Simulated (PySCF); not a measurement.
Gas-phase reaction: 2 Br₂ + 2 H₂O ⇌ 4 HBr + O₂

Method: PySCF energies plus ideal-gas RRHO corrections (1 bar). Table values come from the NASA 1993 polynomials. † marks an energy on the PBE0/def2-TZVP geometry and frequencies; other levels use their own. 6-31G* has spherical d functions here. Open shells (unrestricted): O₂ (multiplicity 3); the rest are closed-shell singlets. B3LYP is the form with VWN-RPA correlation. Br: all electrons, no relativistic terms. For this reaction the table lies outside the span of B3LYP, CCSD(T), M06-2X, MP2, PBE0, r2SCAN, ωB97M-V, ωB97X-V in their largest bases here; which side is off was not settled.

ωB97X-V/def2-TZVP† gives ΔH°(298 K) = 211.7 kJ.

**Question.** What does B3LYP/6-31G* give, and where does the table lie?

**Answer.** B3LYP/6-31G*: 167.7 kJ. Table: 276.1 kJ.
